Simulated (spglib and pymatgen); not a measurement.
## Se: a form to analyse

```cif
data_Se32
_chemical_formula_sum 'Se32'
_space_group_name_H-M_alt 'P21/c'
_space_group_IT_number 14
_space_group_name_Hall '-P 2ybc'
_cell_length_a 9.26334
_cell_length_b 9.58286
_cell_length_c 14.96442
_cell_angle_alpha 90.000
_cell_angle_beta 127.684
_cell_angle_gamma 90.000
loop_
_atom_site_label
_atom_site_type_symbol
_atom_site_symmetry_multiplicity
_atom_site_Wyckoff_symbol
_atom_site_fract_x
_atom_site_fract_y
_atom_site_fract_z
_atom_site_occupancy
Se1 Se 4 e 0.07953 0.98861 0.26173 1
Se2 Se 4 e 0.06298 0.15626 0.14182 1
Se3 Se 4 e 0.21938 0.86467 0.03704 1
Se4 Se 4 e 0.41727 0.69386 0.05334 1
Se5 Se 4 e 0.39755 0.30933 0.48035 1
Se6 Se 4 e 0.51568 0.22908 0.16767 1
Se7 Se 4 e 0.68932 0.03119 0.27061 1
Se8 Se 4 e 0.00683 0.59667 0.13728 1
```

**Question.** List the strongest reflections for neutron radiation (λ = 1.5401 Å).

**Answer.** Simulated powder pattern, neutron, λ = 1.5401 Å (kinematic, ideal powder, no thermal factors, coherent scattering alone; the 30 strongest lines at most, above 1 %, up to 2θ = 90°):

| 2θ (°) | I/Imax (%) | hkl |
|---|---|---|
| 19.97 | 44 | (021)+(111) |
| 21.28 | 31 | (-2 1 2) |
| 22.14 | 82 | (120) |
| 23.86 | 74 | (022) |
| 24.25 | 26 | (200) |
| 24.40 | 35 | (102) |
| 24.49 | 25 | (-2 0 4) |
| 26.29 | 38 | (-1 1 4) |
| 27.75 | 43 | (-2 2 1) |
| 27.85 | 100 | (-2 2 3) |
| 31.02 | 46 | (211) |
| 31.30 | 25 | (-2 1 5) |
| 31.59 | 48 | (014) |
| 38.84 | 36 | (-4 0 4) |
| 43.11 | 22 | (-2 4 1) |
| 43.59 | 40 | (-3 3 5) |
| 46.28 | 41 | (321) |
| 48.71 | 42 | (-3 4 4) |
| 49.11 | 29 | (-1 5 2) |
| 50.48 | 34 | (-3 4 1) |
| 50.91 | 25 | (-4 3 2) |
| 51.74 | 38 | (233) |
| 52.05 | 37 | (-2 3 7) |
| 53.46 | 30 | (-5 2 4) |
| 54.44 | 34 | (-5 0 2) |
| 55.79 | 39 | (-5 1 8) |
| 58.58 | 28 | (-1 6 1) |
| 59.57 | 23 | (-5 3 3) |
| 73.87 | 24 | (172) |
| 77.10 | 25 | (335) |

Coordinates from mp-542461 of the Materials Project (computed, not measured). (spglib and pymatgen; tolerance 0.01 Å.)
